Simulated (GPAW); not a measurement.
**Converging the k-point mesh: AlN (P3m1, 4 atoms in the cell)**

```yaml
crystal:
  lattice:
    - [1.54723, -2.67987, 0.00000]
    - [1.54723, 2.67987, 0.00000]
    - [0.00000, 0.00000, 4.95510]
  atoms:
    - { symbol: Al, position: [0.66667, 0.33333, 0.51009] }
    - { symbol: Al, position: [0.33333, 0.66667, 0.00000] }
    - { symbol: N, position: [0.66667, 0.33333, 0.88200] }
    - { symbol: N, position: [0.33333, 0.66667, 0.38200] }
```

Level of theory: PBE, GPAW PAW datasets PBE (gpaw-data 1.0.1) (plane waves; GPAW 25.7.0).

Base settings: mode = pw; ecut = 950 eV; xc = PBE; kpts = 5 5 2; mesh shift (steps) = 0 0 0; occupations.name = fermi-dirac; occupations.width = 0.05 eV; nbands = -8; convergence.forces = 0.001 eV/Å; convergence.bands = -6.

Only quantities that move along the ladder and can be compared are tabulated.

The count of work is k-points × plane waves × bands × iterations; it is no time. 

The starting cell has typed, rounded lattice constants, without a prior relaxation at this level. Its lattice was rescaled by up to half a per cent. One atom was moved a little off its site on purpose. In the base run, forces exceed 1 eV/Å.

| kpts | free energy less the last step's (meV/atom) | largest difference of a force vector from the last step's (eV/Å) | count of work / last |
|---|---|---|---|
| 2 2 1 | 245.15 | 0.430 | 0.0037 |
| 2 2 2 | 313.61 | 0.379 | 0.0073 |
| 3 3 2 | 47.09 | 0.079 | 0.011 |
| 4 4 2 | 8.07 | 0.020 | 0.014 |
| 4 4 3 | 8.37 | 0.019 | 0.017 |
| 5 5 2 | 1.62 | 0.008 | 0.017 |
| 5 5 3 | 2.01 | 0.004 | 0.023 |
| 6 6 3 | 0.76 | 0.001 | 0.031 |
| 6 6 4 | 0.35 | 0.001 | 0.044 |
| 7 7 4 | 0.07 | 0.000 | 0.054 |
| 8 8 4 | 0.01 | 0.000 | 0.067 |
| 9 9 5 | 0.01 | 0.000 | 0.096 |
| 10 10 5 | 0.00 | 0.000 | 0.11 |
| 11 11 6 | 0.00 | 0.000 | 0.16 |
| 13 13 7 | 0.00 | 0.000 | 0.24 |
| 14 14 8 | 0.00 | 0.000 | 0.32 |
| 18 18 10 | 0.00 | 0.000 | 0.63 |
| 21 21 12 | 0.00 | 0.000 | 1.0 |

Coarsest kpts that holds the forces within 0.01 eV/Å of the last step, with all finer ones: 5 5 2, at 0.017 of the last step's count of work; the step before is off by 0.019 eV/Å.

Coarsest kpts that holds the free energy within 5 meV/atom of the last step, with all finer ones: 5 5 2, at 0.017 of the last step's count of work; the step before is off by 8.4 meV/atom.

Two neighbours can agree and both be off: 4 4 2 and 4 4 3 differ by 0.30 meV/atom in the free energy, yet lie about 8.4 meV/atom from the last step.
